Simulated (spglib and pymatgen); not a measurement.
```cif
data_H4Na4Ni6O20P4
_chemical_formula_sum 'Na4 Ni6 H4 P4 O20'
_space_group_name_H-M_alt 'C2/m'
_space_group_IT_number 12
_space_group_name_Hall '-C 2y'
_cell_length_a 14.47843
_cell_length_b 5.74283
_cell_length_c 4.98508
_cell_angle_alpha 90.000
_cell_angle_beta 103.931
_cell_angle_gamma 90.000
loop_
_atom_site_label
_atom_site_type_symbol
_atom_site_symmetry_multiplicity
_atom_site_Wyckoff_symbol
_atom_site_fract_x
_atom_site_fract_y
_atom_site_fract_z
_atom_site_occupancy
Na1 Na 4 i 0.23510 0.00000 0.28430 1
Ni1 Ni 2 a 0.00000 0.00000 0.00000 1
Ni2 Ni 4 h 0.50000 0.23180 0.50000 1
H1 H 4 i 0.14020 0.00000 0.75240 1
P1 P 4 i 0.12380 0.50000 0.09620 1
O1 O 4 i 0.40710 0.00000 0.22890 1
O2 O 8 j 0.08680 0.27470 0.21730 1
O3 O 4 i 0.07050 0.00000 0.71100 1
O4 O 4 i 0.23320 0.50000 0.19060 1
```

Problem. How many optical modes are there at Γ, of which symmetry, and which show in IR and Raman spectra?

Solution. Point group 2/m, 19 atoms in the primitive cell, 57 modes. Γ = 16Ag + 11Bg + 11Au + 19Bu. Acoustic: Au + 2Bu. IR active: 10Au + 17Bu. Raman active: 16Ag + 11Bg. Silent: none. (Labels as in phonopy's character tables, standard setting.)

The structure is the DFT-relaxed one (GGA, GGA+U or r2SCAN) of Materials Project entry mp-1190479. By spglib and pymatgen, symprec 0.01 Å.
